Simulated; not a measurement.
# RbTe3Br (built on the sites of a database entry of RbIO3): following an unstable mode, part 2 of 2

Aim: this structure of RbTe3Br (built on the sites of a database entry of RbIO3) is to be tested for unstable modes, and one is followed downhill.

DFT PBEsol, scalar-relativistic, plane waves, PAW.

So far, highest frequency on the path or at a solved wavevector (cm⁻¹): step 2 (response at finite wavevector) 141. Also lowest frequency on the path (cm⁻¹): step 2 -106.

The structure was built from a prototype and need not be the compound's stable phase.

### Step 4. The mode frozen in, largest atomic shift 0.6 Å

The atoms are moved along the unstable eigenvector, the largest shift by 0.6 Å, with the cell fixed.

input.yaml reads:

```yaml
crystal:
  lattice:
    - [5.6606318166, 5.6606318166, 0.0]
    - [5.6606318166, 0.0, 5.6606318166]
    - [5.6606318166, 0.0, -5.6606318166]
  atoms:
    - { symbol: Rb, position: [0.0014116194, 0.4992941903, 0.4978825708] }
    - { symbol: Rb, position: [-0.0014116194, 0.0007058097, 0.0021174292] }
    - { symbol: Br, position: [0.5, 0.25, 0.75] }
    - { symbol: Br, position: [0.5, 0.75, 0.25] }
    - { symbol: Te, position: [0.5749499495, -0.0749499495, 0.9250500505] }
    - { symbol: Te, position: [0.4250500505, 0.5749499495, 0.5749499495] }
    - { symbol: Te, position: [0.4250500505, 0.0, 0.5749499495] }
    - { symbol: Te, position: [0.5749499495, 0.5, -0.0749499495] }
    - { symbol: Te, position: [0.0, 0.0, 0.5749499495] }
    - { symbol: Te, position: [0.0, 0.5, -0.0749499495] }
kpoints:
  mp_grid: { grid: [6, 6, 6] }
hamiltonian:
  xc: pbesol
scf:
  occupations: { method: methfessel_paxton, width: 0.2 }
output:
  forces: true
  stress: true
  eigenvalues: true
```

The run is started by

```bash
$ dft run input.yaml --threads 8 --pin off --max-ram 14336MiB --backend cpu --events-out ev --progress --plain --runs-dir out
```

Numbers of over 12 decimals in the logs are rounded to 6 here.

Log:

```text
[...]
Crystal: 10 atoms, lattice volume = 362.764 Å³
Basis set: ecut = 420 eV, 7119 PW (Γ), exchange–correlation on 108×108×108 points (8 copies of the dense FFT grid, shifted against one another)
Bands: 77, of which v1, the nominal top of the filled ones, is band 64 counted from 1 (63 counted from 0)
Symmetry: 12 space group operations
[...]
k-points: 32 of 216
[...]
k-point 0: bands = [... 60 lower, 5.4419, 5.4419, 5.8256, 5.8256, 6.4765, 6.4765, 7.3334, 8.0672, ... 9 higher]
  k-point 1: bands = [... 60 lower, 5.5152, 5.5152, 6.1063, 6.1063, 6.3992, 6.3992, 7.2778, 7.8270, ... 9 higher]
  k-point 2: bands = [... 60 lower, 5.3330, 5.3330, 6.2379, 6.2379, 6.7584, 6.7584, 7.1572, 7.1665, ... 9 higher]
  k-point 31: bands = [... 60 lower, 5.2530, 5.9169, 5.9776, 6.0047, 6.5396, 6.7714, 7.3575, 7.5485, ... 9 higher]
[key lines of the parts left out:]
SCF converged after 8 iterations
Free energy (F): -53315.883710 eV
Fermi energy:    6.456856 eV
P = ⅓ Tr σ = 1.8356 GPa (18.356 kbar)
```

Elapsed: 8 s, on 8 threads of Arm Neoverse V2, shared host; peak memory 1.8 GiB; 60 s of CPU time.

Numbers from this step:

* pressure: 1.836 GPa
* energy from the undistorted cell: -88.70 meV/atom

The energy, extrapolated to zero smearing, is -88.70 meV/atom against the undistorted cell.

The run ends at a pressure of 1.84 GPa, with forces up to 0.81 eV/Å.

### Step 5. Energy along the mode, all amplitudes (two of the runs are shown above)

An imaginary frequency means negative curvature, so the energy should fall and then rise again as anharmonic terms take over.

This step gave:

* depth at the lowest point sampled: 88.70 meV/atom
* largest atomic shift at that point: 0.6 Å

The energy from the parent by largest atomic shift:

| largest atomic shift (Å) | energy from the parent (meV/atom) |
| --- | --- |
| 0.000 | 0 |
| 0.040 | -1.20 |
| 0.080 | -4.53 |
| 0.140 | -12.3 |
| 0.220 | -24.9 |
| 0.320 | -40.4 |
| 0.450 | -62.4 |
| 0.600 | -88.7 |

Displacement at unit largest shift by atom:

| atom | x (Å) | y (Å) | z (Å) | size |
| --- | --- | --- | --- | --- |
| Rb1 | -0.013 | 0.013 | 0.013 | 0.023 |
| Rb2 | 0.013 | -0.013 | -0.013 | 0.023 |
| Br3 | 0.000 | 0.000 | 0.000 | 0.000 |
| Br4 | 0.000 | 0.000 | 0.000 | 0.000 |
| Te5 | -0.707 | 0.707 | 0.000 | 1.000 |
| Te6 | 0.707 | -0.707 | 0.000 | 1.000 |
| Te7 | 0.000 | -0.707 | -0.707 | 1.000 |
| Te8 | 0.000 | 0.707 | 0.707 | 1.000 |
| Te9 | 0.707 | 0.000 | -0.707 | 1.000 |
| Te10 | -0.707 | 0.000 | 0.707 | 1.000 |

The lowest of the steps tried is the last one, at 0.6 Å, 88.7 meV/atom below the parent; the bottom of the well need not coincide with a step.

### Step 6. Relaxation from the frozen mode

Starting from the lowest point found, all atoms and the cell are let go, so that strain and other modes of the same symmetry can join in.

input.yaml, as its differences from that of step 4:

```diff
@@ -26 +26,6 @@
   eigenvalues: true
+relax:
+  adjacent_minimum: "off"
+  f_tol: 0.002
+  max_steps: 120
+  cell: { stress_tol: 0.03 }
```

Log:

```text
[...]
Crystal: 10 atoms, lattice volume = 362.764 Å³
Basis set: ecut = 420 eV, 7119 PW (Γ), exchange–correlation on 108×108×108 points (8 copies of the dense FFT grid, shifted against one another)
Bands: 77, of which v1, the nominal top of the filled ones, is band 64 counted from 1 (63 counted from 0)
Symmetry: 12 space group operations
[...]
k-points: 32 of 216
[...]
SCF iter   1: F=—  HF=-53315.903054 eV  |F-HF|=—  |Δ(HF+E_count)|=         —  Δρ=4.11e-3  dr2=9.40e-2  ethr=1.77e-3  ⟨swp⟩=8.6  Hψ=10392  notcnv=0
[...]
SCF iter   8: F=-53315.883710 eV  HF=-53315.883710 eV  |F-HF|=3.19e-9  |Δ(HF+E_count)|=   9.78e-9  S|Δr|=    0.00e0  Δρ=1.62e-6  dr2=1.38e-8  ethr=7.81e-11  ⟨swp⟩=12.2  Hψ=12566  notcnv=0
SCF 1 converged in 8 iterations: F = -53315.883710 eV  dr2 = 1.38e-8
[...]
relax step   1: F+E_penalty+E_count = -53315.88370952 eV  Δ(F+E_penalty+E_count) = +0.000e0 eV  max|allowed force component| = 4.673e-1 eV/Å  Δτ_max = 0.0000 Å  P = +1.836 GPa  Ω = 362.764 Å³  (8 SCF iters, dr2 threshold 1.00e-7 eV, accepted)
Crystal: 10 atoms, lattice volume = 376.018 Å³
Basis set: ecut = 420 eV, 7391 PW (Γ), exchange–correlation on 108×108×108 points (8 copies of the dense FFT grid, shifted against one another)
[...]
SCF iter   7: F=-53316.552925 eV  HF=-53316.552925 eV  |F-HF|=2.58e-8  |Δ(HF+E_count)|=   1.38e-6  S|Δr|=    0.00e0  Δρ=8.08e-6  dr2=2.87e-7  ethr=7.81e-10  ⟨swp⟩=12.1  Hψ=12432  notcnv=0
SCF 2 converged in 7 iterations: F = -53316.552925 eV  dr2 = 2.87e-7
[...]
relax step   2: F+E_penalty+E_count = -53316.55292530 eV  Δ(F+E_penalty+E_count) = -6.692e-1 eV  max|allowed force component| = 3.377e-1 eV/Å  Δτ_max = 0.1949 Å  P = +0.789 GPa  Ω = 376.018 Å³  energy of the carried Pulay correction = -1.485e-3 eV  (7 SCF iters, dr2 threshold 1.00e-6 eV, accepted)
Crystal: 10 atoms, lattice volume = 387.073 Å³
Basis set: ecut = 420 eV, 7583 PW (Γ), exchange–correlation on 108×108×108 points (8 copies of the dense FFT grid, shifted against one another)
[...]
SCF iter   8: F=-53317.368726 eV  HF=-53317.368726 eV  |F-HF|=1.48e-8  |Δ(HF+E_count)|=   1.58e-7  S|Δr|=    0.00e0  Δρ=5.29e-6  dr2=1.45e-7  ethr=7.81e-10  ⟨swp⟩=12.7  Hψ=12349  notcnv=0
SCF 3 converged in 8 iterations: F = -53317.368726 eV  dr2 = 1.45e-7
relax step   3: F+E_penalty+E_count = -53317.36872607 eV  Δ(F+E_penalty+E_count) = -8.158e-1 eV  max|allowed force component| = 3.829e-1 eV/Å  Δτ_max = 0.1988 Å  P = +0.592 GPa  Ω = 387.073 Å³  energy of the carried Pulay correction = -2.668e-3 eV  (8 SCF iters, dr2 threshold 1.00e-6 eV, accepted)
[... from here on, the SCF cycles and remarks between the steps are left out ...]
relax step   4: F+E_penalty+E_count = -53318.22361726 eV  Δ(F+E_penalty+E_count) = -8.549e-1 eV  max|allowed force component| = 2.962e-1 eV/Å  Δτ_max = 0.1927 Å  P = +0.974 GPa  Ω = 398.175 Å³  energy of the carried Pulay correction = -3.810e-3 eV  (8 SCF iters, dr2 threshold 1.00e-6 eV, accepted)
relax step   5: F+E_penalty+E_count = -53318.72524941 eV  Δ(F+E_penalty+E_count) = -5.016e-1 eV  max|allowed force component| = 3.915e-1 eV/Å  Δτ_max = 0.1920 Å  P = +1.337 GPa  Ω = 421.215 Å³  energy of the carried Pulay correction = -6.040e-3 eV  (8 SCF iters, dr2 threshold 1.00e-6 eV, accepted)
relax step   6: F+E_penalty+E_count = -53318.68343701 eV  Δ(F+E_penalty+E_count) = +4.181e-2 eV  max|allowed force component| = 6.714e-1 eV/Å  Δτ_max = 0.1649 Å  P = -0.344 GPa  Ω = 451.324 Å³  energy of the carried Pulay correction = -8.706e-3 eV  (8 SCF iters, dr2 threshold 1.00e-6 eV, rejected (line search))
relax step   7: F+E_penalty+E_count = -53318.83259523 eV  Δ(F+E_penalty+E_count) = -1.073e-1 eV  max|allowed force component| = 1.994e-1 eV/Å  Δτ_max = 0.0493 Å  P = +0.191 GPa  Ω = 443.137 Å³  energy of the carried Pulay correction = -8.007e-3 eV  (12 SCF iters, accepted)
relax step   8: F+E_penalty+E_count = -53318.85409243 eV  Δ(F+E_penalty+E_count) = -2.150e-2 eV  max|allowed force component| = 8.997e-3 eV/Å  Δτ_max = 0.0379 Å  P = +0.043 GPa  Ω = 447.475 Å³  energy of the carried Pulay correction = -8.380e-3 eV  (7 SCF iters, dr2 threshold 1.00e-6 eV, accepted)
relax step   9: F+E_penalty+E_count = -53318.85440308 eV  Δ(F+E_penalty+E_count) = -3.107e-4 eV  max|allowed force component| = 6.923e-3 eV/Å  Δτ_max = 0.0047 Å  P = +0.006 GPa  Ω = 448.871 Å³  energy of the carried Pulay correction = -8.498e-3 eV  (8 SCF iters, dr2 threshold 5.06e-9 eV, accepted)
relax step  10: F+E_penalty+E_count = -53318.85457503 eV  Δ(F+E_penalty+E_count) = -1.719e-4 eV  max|allowed force component| = 3.178e-3 eV/Å  Δτ_max = 0.0099 Å  P = -0.006 GPa  Ω = 449.492 Å³  energy of the carried Pulay correction = -8.551e-3 eV  (8 SCF iters, dr2 threshold 3.00e-9 eV, accepted)
relax step  11: F+E_penalty+E_count = -53318.85479721 eV  Δ(F+E_penalty+E_count) = -2.222e-4 eV  max|allowed force component| = 4.850e-3 eV/Å  Δτ_max = 0.0212 Å  P = -0.012 GPa  Ω = 450.142 Å³  energy of the carried Pulay correction = -8.606e-3 eV  (9 SCF iters, dr2 threshold 6.31e-10 eV, accepted)
relax step  12: F+E_penalty+E_count = -53318.85497005 eV  Δ(F+E_penalty+E_count) = -1.728e-4 eV  max|allowed force component| = 6.931e-4 eV/Å  Δτ_max = 0.0091 Å  P = -0.000 GPa  Ω = 449.948 Å³  energy of the carried Pulay correction = -8.590e-3 eV  (9 SCF iters, dr2 threshold 1.47e-9 eV, accepted)
relax step  13: F+E_penalty+E_count = -53318.85497507 eV  Δ(F+E_penalty+E_count) = -5.020e-6 eV  max|allowed force component| = 1.483e-4 eV/Å  Δτ_max = 0.0066 Å  P = -0.001 GPa  Ω = 450.037 Å³  energy of the carried Pulay correction = -8.597e-3 eV  (9 SCF iters, accepted)
relax step  14: F+E_penalty+E_count = -53318.89306674 eV  Δ(F+E_penalty+E_count) = -3.809e-2 eV  max|allowed force component| = 5.574e-4 eV/Å  Δτ_max = 0.0000 Å  P = +0.155 GPa  Ω = 450.037 Å³  stress off target by 3.98e-1 GPa  SCF on the basis re-selected at this cell (its energy is not comparable with the rows above)  (10 SCF iters)
relax step  15: F+E_penalty+E_count = -53318.93439742 eV  Δ(F+E_penalty+E_count) = -4.133e-2 eV  max|allowed force component| = 1.978e-2 eV/Å  Δτ_max = 0.1585 Å  P = +0.123 GPa  Ω = 461.619 Å³  energy of the carried Pulay correction = -8.654e-4 eV  (8 SCF iters, dr2 threshold 3.96e-7 eV, accepted)
relax step  16: F+E_penalty+E_count = -53318.95600155 eV  Δ(F+E_penalty+E_count) = -2.160e-2 eV  max|allowed force component| = 9.743e-2 eV/Å  Δτ_max = 0.1256 Å  P = -0.059 GPa  Ω = 473.253 Å³  energy of the carried Pulay correction = -1.688e-3 eV  (8 SCF iters, dr2 threshold 2.57e-7 eV, accepted)
relax step  17: F+E_penalty+E_count = -53318.92638049 eV  Δ(F+E_penalty+E_count) = +2.962e-2 eV  max|allowed force component| = 2.942e-1 eV/Å  Δτ_max = 0.1290 Å  P = +0.441 GPa  Ω = 485.672 Å³  energy of the carried Pulay correction = -2.526e-3 eV  (8 SCF iters, dr2 threshold 5.93e-7 eV, rejected (line search))
relax step  18: F+E_penalty+E_count = -53318.96227431 eV  Δ(F+E_penalty+E_count) = -6.273e-3 eV  max|allowed force component| = 1.054e-2 eV/Å  Δτ_max = 0.0166 Å  P = -0.004 GPa  Ω = 478.911 Å³  energy of the carried Pulay correction = -2.112e-3 eV  (12 SCF iters, accepted)
relax step  19: F+E_penalty+E_count = -53318.96219270 eV  Δ(F+E_penalty+E_count) = +8.161e-5 eV  max|allowed force component| = 1.462e-2 eV/Å  Δτ_max = 0.0099 Å  P = +0.040 GPa  Ω = 480.242 Å³  energy of the carried Pulay correction = -2.201e-3 eV  (8 SCF iters, dr2 threshold 6.95e-9 eV, accepted)
relax step  20: F+E_penalty+E_count = -53318.96247833 eV  Δ(F+E_penalty+E_count) = -2.856e-4 eV  max|allowed force component| = 7.698e-3 eV/Å  Δτ_max = 0.0300 Å  P = +0.003 GPa  Ω = 482.008 Å³  energy of the carried Pulay correction = -2.320e-3 eV  (8 SCF iters, dr2 threshold 1.34e-8 eV, accepted)
relax step  21: F+E_penalty+E_count = -53318.96268970 eV  Δ(F+E_penalty+E_count) = -2.114e-4 eV  max|allowed force component| = 5.302e-4 eV/Å  Δτ_max = 0.0109 Å  P = -0.004 GPa  Ω = 481.796 Å³  energy of the carried Pulay correction = -2.311e-3 eV  (8 SCF iters, dr2 threshold 3.70e-9 eV, accepted)
relax step  22: F+E_penalty+E_count = -53318.96273468 eV  Δ(F+E_penalty+E_count) = -4.498e-5 eV  max|allowed force component| = 9.252e-4 eV/Å  Δτ_max = 0.0034 Å  P = -0.001 GPa  Ω = 481.392 Å³  energy of the carried Pulay correction = -2.283e-3 eV  (9 SCF iters, accepted)
Basis set: ecut = 420 eV, 9449 PW (Γ), exchange–correlation on 120×120×144 points (8 copies of the dense FFT grid, shifted against one another)
[...]
SCF iter   9: F=-53318.965840 eV  HF=-53318.965840 eV  |F-HF|=2.91e-11  |Δ(HF+E_count)|=  8.73e-11  S|Δr|=    0.00e0  Δρ=4.06e-8  dr2=1.44e-11  ethr=1.00e-12  ⟨swp⟩=7.4  Hψ=10642  notcnv=0
SCF 23 converged in 9 iterations: F = -53318.965840 eV  dr2 = 1.44e-11
relax step  23: F+E_penalty+E_count = -53318.96584025 eV  Δ(F+E_penalty+E_count) = -3.106e-3 eV  max|allowed force component| = 9.670e-4 eV/Å  Δτ_max = 0.0000 Å  P = +0.006 GPa  Ω = 481.392 Å³  stress off target by 2.18e-2 GPa  SCF on the basis re-selected at this cell (its energy is not comparable with the rows above)  (9 SCF iters)
[...]
SCF converged after 9 iterations
[...]
Free energy (F): -53318.965840 eV
[...]
Internal energy: -53318.983546 eV  (E = F + TS)
E sigma→0 (E₀):  -53318.970267 eV
Entropy (-TS):   0.017706 eV (1.771 meV/atom)
Fermi energy:    3.636074 eV
Step filling:    the computed levels leave a gap of 0.0059 eV = 0.0 smearing widths at the electron count; against every level under it full and every level over it empty, smearing changes F+E_penalty+E_count by +6.251 meV and its σ→0 estimate by +1.825 meV
[...]
--- Forces (eV/Å), atoms counted from 1 ---
  atom   1  Rb     0.00003005    -0.00003005    -0.00003005
  atom   2  Rb    -0.00003005     0.00003005     0.00003005
  atom   3  Br     0.00000000     0.00000000     0.00000000
  atom   4  Br    -0.00000000     0.00000000     0.00000000
  atom   5  Te    -0.00035354     0.00035354    -0.00096701
  atom   6  Te     0.00035354    -0.00035354     0.00096701
  atom   7  Te    -0.00096701    -0.00035354    -0.00035354
  atom   8  Te     0.00096701     0.00035354     0.00035354
  atom   9  Te     0.00035354     0.00096701    -0.00035354
  atom  10  Te    -0.00035354    -0.00096701     0.00035354
  max |Σ_I F_I| component: 4.55e-18 eV/Å
--- Stress (GPa, compression-positive) ---
        0.006054      -0.007862      -0.007862
       -0.007862       0.006054       0.007862
       -0.007862       0.007862       0.006054
  P = ⅓ Tr σ = 0.0061 GPa (0.061 kbar)
--- Band table (eV; the first three rows and the last of 32) ---
  k-point 0: bands = [... 60 lower, 3.1587, 3.1587, 3.3030, 3.4934, 3.4934, 4.4495, 4.4495, 5.5969, ... 9 higher]
  k-point 1: bands = [... 60 lower, 3.1879, 3.1879, 3.3120, 3.4990, 3.4990, 4.4483, 4.4483, 5.7263, ... 9 higher]
  k-point 2: bands = [... 60 lower, 3.2292, 3.2292, 3.3306, 3.5135, 3.5135, 4.4459, 4.4459, 6.0590, ... 9 higher]
  k-point 31: bands = [... 60 lower, 2.7340, 3.1917, 3.2378, 3.4088, 4.3563, 5.0688, 5.1134, 5.8662, ... 9 higher]
--- Relaxed structure (21 steps of the walk, 19 accepted, 2 SCFs on fresh bases) ---
  F+E_penalty+E_count = -53318.96584025 eV   max|allowed force component| = 9.670e-4 eV/Å   (the final SCF, on the basis selected at the relaxed cell)
  cell:  # Å, volume = 481.3923 Å³
    - [5.724783, 5.724783, -2.220446049250313e-16]
    - [5.724783, -1.1102230246251565e-16, 5.724783]
    - [6.804468, -1.079685, -6.804468]
  atoms:
    - { symbol: Rb, position: [0.035863, 0.482069, 0.446206] }
    - { symbol: Rb, position: [-0.035863, 0.017931, 0.053794] }
    - { symbol: Br, position: [0.5, 0.250000, 0.750000] }
    - { symbol: Br, position: [0.500000, 0.750000, 0.250000] }
    - { symbol: Te, position: [0.658984, -0.152889, 0.834920] }
    - { symbol: Te, position: [0.341016, 0.652889, 0.665080] }
    - { symbol: Te, position: [0.341016, 0.00609551, 0.665080] }
    - { symbol: Te, position: [0.658984, 0.493904, -0.165080] }
    - { symbol: Te, position: [-0.012191, 0.00609551, 0.665080] }
    - { symbol: Te, position: [0.012191, 0.493904, -0.165080] }
```

Run time: 3.6 min. Hardware: 8 threads; peak memory 2.4 GiB.

Step by step (22 of 23):

| step | energy less that of the first step (eV) | largest force component (eV/Å) | pressure (GPa) | volume (Å³) |
| --- | --- | --- | --- | --- |
| 1 | 0.0000 | 0.4673 | 1.84 | 362.76 |
| 2 | -0.6692 | 0.3377 | 0.79 | 376.02 |
| 3 | -1.4850 | 0.3829 | 0.59 | 387.07 |
| 4 | -2.3399 | 0.2962 | 0.97 | 398.17 |
| 5 | -2.8415 | 0.3915 | 1.34 | 421.21 |
| 6 | -2.7997 | 0.6714 | -0.34 | 451.32 |
| 7 | -2.9489 | 0.1994 | 0.19 | 443.14 |
| 8 | -2.9704 | 0.0090 | 0.04 | 447.48 |
| 9 | -2.9707 | 0.0069 | 0.01 | 448.87 |
| 10 | -2.9709 | 0.0032 | -0.01 | 449.49 |
| 11 | -2.9711 | 0.0049 | -0.01 | 450.14 |
| 13 | -2.9713 | 0.0001 | 0.00 | 450.04 |
| 14* | -3.0094 | 0.0006 | 0.15 | 450.04 |
| 15 | -3.0507 | 0.0198 | 0.12 | 461.62 |
| 16 | -3.0723 | 0.0974 | -0.06 | 473.25 |
| 17 | -3.0427 | 0.2942 | 0.44 | 485.67 |
| 18 | -3.0786 | 0.0105 | 0.00 | 478.91 |
| 19 | -3.0785 | 0.0146 | 0.04 | 480.24 |
| 20 | -3.0788 | 0.0077 | 0.00 | 482.01 |
| 21 | -3.0790 | 0.0005 | 0.00 | 481.80 |
| 22 | -3.0790 | 0.0009 | 0.00 | 481.39 |
| 23* | -3.0821 | 0.0010 | 0.01 | 481.39 |

Relaxation steps marked * repeat the geometry before them on a plane-wave basis chosen anew for their cell, so energy and pressure can jump there. Other such steps can lie between the rows shown. Relaxation steps 6, 17 were tried and not accepted.

The run keeps the 12 symmetry operations that it works with, so distortions that break them were not tested.

| cell as run | before | after | change |
| --- | --- | --- | --- |
| a (Å) | 8.005 | 8.096 | +1.1 % |
| b (Å) | 8.005 | 8.096 | +1.1 % |
| c (Å) | 8.005 | 9.683 | +21.0 % |
| β (°) | 60.00 | 65.29 | +8.8 % |
| volume (Å³/atom) | 36.28 | 48.14 | +32.7 % |

The atoms that moved most (Å, as changes of fractional coordinates times the final cell):

| atom | dx | dy | dz | length |
| --- | --- | --- | --- | --- |
| Te8 | -0.167 | 0.578 | 0.578 | 0.835 |
| Te5 | -0.578 | 0.578 | 0.167 | 0.835 |
| Te7 | 0.167 | -0.578 | -0.578 | 0.835 |
| Te10 | -0.578 | 0.167 | 0.578 | 0.835 |
| Te9 | 0.578 | -0.167 | -0.578 | 0.835 |
| Te6 | 0.578 | -0.578 | -0.167 | 0.835 |
| Rb2 | 0.253 | -0.253 | -0.253 | 0.438 |
| Rb1 | -0.253 | 0.253 | 0.253 | 0.438 |

The relaxed structure:

```
Rb Br Te
1.0
     5.72478    5.72478    0.00000
     5.72478    0.00000    5.72478
     6.80447   -1.07968   -6.80447
Rb Br Te
2 2 6
Direct
  0.03586 0.48207 0.44621
  0.96414 0.01793 0.05379
  0.50000 0.25000 0.75000
  0.50000 0.75000 0.25000
  0.65898 0.84711 0.83492
  0.34102 0.65289 0.66508
  0.34102 0.00610 0.66508
  0.65898 0.49390 0.83492
  0.98781 0.00610 0.66508
  0.01219 0.49390 0.83492
```

Numbers from this step:

| Item | Value |
| --- | --- |
| pressure | 0.006054 GPa |
| volume per atom | 48.14 Å³ |

The distorted start has space group R-3m; the relaxation ends in R-3m.

### Step 7. Results

```
unstable mode of the parent                                                      : q = (-0.5, -0.5, -0.5), 106i cm⁻¹
depth at the lowest point sampled                                                : 88.7 meV/atom
largest atomic shift at that point                                               : 0.6 Å
space group reached (within 0.01 Å)                                              : R-3m
energy gained over the parent (first relaxation, on the mesh of the frozen mode) : 398 meV/atom
volume per atom, phase reached                                                   : 48.1 Å³
```

In words: Along this mode the structure falls into R-3m, 398 meV/atom below the parent. At the parent's cell the well is 88.70 meV/atom deep on the steps tried, with its lowest point at a shift of 0.6 Å. That is the last step tried, so the steps alone don't bracket the bottom of the well. Relaxing atoms and cell changes the gain by +309.29 meV/atom against the lowest step (energies at zero smearing). Most of the total comes from this relaxation. The modes of the phase reached were not computed on this path. Of the 4 patterns followed to their end from this parent, this one ends 108 meV/atom above the lowest, Imma. Each path keeps the symmetry of its pattern, so a lower phase may lie along a pattern not tried. With no gap, or one that is small against the smearing, the frequencies hang on the k mesh and the smearing, most of all near Kohn anomalies. The volume moved by more than a tenth on the k mesh of the start, so the energy gain is rough. Spin-orbit coupling is left out, which can matter for the heavy elements here. The starting cell was built on a prototype and not taken from a measurement, so the phase need not exist.

[Logs are printed without paths, hosts, clocks, repeated set-up lines and the standing remarks that a program may print on its own settings, such as how far it seeks lower states.]

[Hosts, paths, dates, database ids (printed as entryN), source tags and the programs' standing remarks are cut or masked in the printed files.]
